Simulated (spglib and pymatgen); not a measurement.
# Zr$_{5}$Sn$_{3}$P structure problem

Space group P6₃/mcm (No. 193); a = b = 8.6045 Å, c = 5.9436 Å, α = β = 90.00°, γ = 120.00°

```
atom  site  symmetry       x       y       z
----  ----  --------  ------  ------  ------
Zr      4d       3.2  0.3333  0.6667  0.0000
Zr      6g       m2m  0.2508  0.2508  0.2500
Sn      6g       m2m  0.6009  0.6009  0.2500
P       2b      -3.m  0.0000  0.0000  0.0000
```

Question: List the strongest reflections for Mo Kα radiation (λ = 0.71073 Å).

Answer: Simulated powder pattern, Mo Kα, λ = 0.71073 Å (kinematic, ideal powder, no thermal factors, no anomalous dispersion; the 30 strongest lines at most, above 1 %, up to 2θ = 45°):

| 2θ (°) | d (Å) | I/Imax (%) | hkl |
|---|---|---|---|
| 13.74 | 2.972 | 19 | (0002) |
| 14.50 | 2.816 | 17 | (2 1 -3 0) |
| 16.05 | 2.545 | 100 | (2 1 -3 1) |
| 16.45 | 2.484 | 52 | (3 0 -3 0) |
| 16.71 | 2.445 | 84 | (1 1 -2 2) |
| 17.60 | 2.323 | 8.7 | (2 0 -2 2) |
| 20.24 | 2.023 | 5.6 | (2 2 -4 1) |
| 20.98 | 1.952 | 27 | (3 1 -4 1) |
| 23.53 | 1.743 | 17 | (2 2 -4 2) |
| 24.98 | 1.643 | 9.0 | (3 2 -5 1) |
| 25.25 | 1.626 | 6.5 | (4 1 -5 0) |
| 25.34 | 1.620 | 28 | (2 1 -3 3) |
| 26.02 | 1.578 | 7.8 | (4 0 -4 2) |
| 27.59 | 1.490 | 6.8 | (5 0 -5 0) |
| 27.67 | 1.486 | 11 | (0004) |
| 27.75 | 1.482 | 4.8 | (3 2 -5 2) |
| 28.77 | 1.430 | 10 | (3 1 -4 3) |
| 28.85 | 1.427 | 6.5 | (4 1 -5 2) |
| 29.23 | 1.408 | 7.6 | (4 2 -6 0) |
| 29.54 | 1.394 | 8.5 | (3 3 -6 1) |
| 30.06 | 1.370 | 9.5 | (4 2 -6 1) |
| 30.94 | 1.332 | 17 | (5 0 -5 2) |
| 31.94 | 1.292 | 6.1 | (3 3 -6 2) |
| 32.36 | 1.275 | 15 | (3 0 -3 4) |
| 35.63 | 1.162 | 5.4 | (3 3 -6 3)+(4 0 -4 4) |
| 36.07 | 1.148 | 5.2 | (4 2 -6 3) |
| 36.13 | 1.146 | 5.8 | (6 0 -6 2)+(1 1 -2 5) |
| 37.87 | 1.095 | 7.8 | (2 1 -3 5) |
| 40.69 | 1.022 | 7.0 | (4 2 -6 4)+(5 2 -7 3) |
| 41.54 | 1.002 | 9.1 | (5 3 -8 2)+(7 0 -7 2) |

Structure: Materials Project mp-1188507, relaxed with DFT. Analysis: spglib and pymatgen, 0.01 Å.
